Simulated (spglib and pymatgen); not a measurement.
Space group Fm-3m (No. 225); a = b = c = 8.863 Å, α = β = γ = 90.00°

| atom | site | symmetry | x | y | z |
|---|---|---|---|---|---|
| Rb | 4a | m-3m | 0.0000 | 0.0000 | 0.0000 |
| Rb | 8c | -43m | 0.2500 | 0.2500 | 0.2500 |
| Sb | 4b | m-3m | 0.5000 | 0.5000 | 0.5000 |

**Question.** Decompose the zone-centre vibrations into irreducible representations and say which are IR or Raman active.

**Answer.** Point group m-3m, 4 atoms in the primitive cell, 12 modes. Γ = T2g + 3T1u. Acoustic: T1u. IR active: 2T1u. Raman active: T2g. Silent: none. (Labels as in phonopy's character tables, standard setting.)

Coordinates from mp-33018 of the Materials Project (computed, not measured). (spglib and pymatgen; tolerance 0.01 Å.)
